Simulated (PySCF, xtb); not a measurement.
(Z)-4-aminobut-2-enenitrile (C4H6N2), SMILES N#C/C=C\CN. The values are those of a single conformer.

Harmonic wavenumbers (cm⁻¹) from GFN2-xTB in xtb at its own minimum, in rising order: 53, 132, 217, 277, 333, 398, 530, 657, 761, 883, 912, 923, 973, 1063, 1116, 1120, 1187, 1257, 1304, 1359, 1458, 1565, 1666, 2367, 2837, 2914, 3059, 3085, 3391, 3426.

Q: What does PBE-D3(BJ)/def2-SVP (PySCF) give at its own minimum? (An estimate is asked for; the answer gives what the named calculation found.)

A: 69, 136, 224, 290, 342, 410, 550, 668, 734, 795, 867, 926, 964, 1047, 1095, 1120, 1179, 1278, 1314, 1380, 1409, 1585, 1646, 2261, 2897, 2961, 3102, 3118, 3417, 3501. Paired by order, the mean absolute difference is 28 cm⁻¹ and the zero-point energies are 58.9 and 59.0 kcal/mol.
